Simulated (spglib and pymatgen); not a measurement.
```cif
data_Al36Rh12Tm8
_chemical_formula_sum 'Tm8 Al36 Rh12'
_space_group_name_H-M_alt 'Cmcm'
_space_group_IT_number 63
_space_group_name_Hall '-C 2c 2'
_cell_length_a 12.90311
_cell_length_b 7.54432
_cell_length_c 9.36753
_cell_angle_alpha 90.000
_cell_angle_beta 90.000
_cell_angle_gamma 90.000
loop_
_space_group_symop_operation_xyz
  'x, y, z'
  '-x, -y, -z'
  '-x, -y, z+1/2'
  'x, y, -z+1/2'
  'x, -y, -z'
  '-x, y, z'
  '-x, y, -z+1/2'
  'x, -y, z+1/2'
  'x+1/2, y+1/2, z'
  '-x+1/2, -y+1/2, -z'
  '-x+1/2, -y+1/2, z+1/2'
  'x+1/2, y+1/2, -z+1/2'
  'x+1/2, -y+1/2, -z'
  '-x+1/2, y+1/2, z'
  '-x+1/2, y+1/2, -z+1/2'
  'x+1/2, -y+1/2, z+1/2'
loop_
_atom_site_label
_atom_site_type_symbol
_atom_site_symmetry_multiplicity
_atom_site_Wyckoff_symbol
_atom_site_fract_x
_atom_site_fract_y
_atom_site_fract_z
_atom_site_occupancy
Tm1 Tm 8 g 0.33904 0.33349 0.25000 1
Al1 Al 4 c 0.00000 0.12929 0.25000 1
Al2 Al 16 h 0.16733 0.16843 0.07483 1
Al3 Al 8 f 0.00000 0.66675 0.05020 1
Al4 Al 8 g 0.10523 0.44498 0.25000 1
Rh1 Rh 8 e 0.32740 0.00000 0.00000 1
Rh2 Rh 4 a 0.00000 0.00000 0.00000 1
```

Problem. Which lines does a powder of this crystal give with Cu Kα radiation (λ = 1.54184 Å)?

Solution. Simulated powder pattern, Cu Kα, λ = 1.54184 Å (kinematic, ideal powder, no thermal factors, no anomalous dispersion; the 30 strongest lines at most, above 1 %, up to 2θ = 90°):

```tsv
2θ (°)	d (Å)	I/Imax (%)	hkl
13.60	6.513	11	(110)
13.73	6.452	14	(200)
16.58	5.347	34	(111)
25.46	3.499	30	(021)
25.67	3.471	60	(311)
29.03	3.076	14	(221)
30.43	2.938	50	(022)
30.61	2.921	100	(312)
33.74	2.657	18	(402)
37.39	2.405	35	(023)
37.54	2.396	71	(313)
37.94	2.372	20	(421)
38.44	2.342	46	(004)
41.35	2.184	17	(132)
41.60	2.171	91	(330)
42.01	2.151	43	(600)
47.13	1.928	12	(423)
52.29	1.750	15	(042)
52.75	1.735	28	(622)
57.48	1.603	15	(623)
57.92	1.592	41	(334)
58.25	1.584	20	(604)
64.71	1.441	19	(316)
68.93	1.362	12	(352)
69.23	1.357	13	(642)
69.72	1.349	11	(912)
73.04	1.295	11	(353)
73.33	1.291	11	(643)
76.48	1.245	12	(930)
80.11	1.198	13	(626)
```

Structure: Materials Project mp-1208005, relaxed with DFT. By spglib and pymatgen, symprec 0.01 Å.
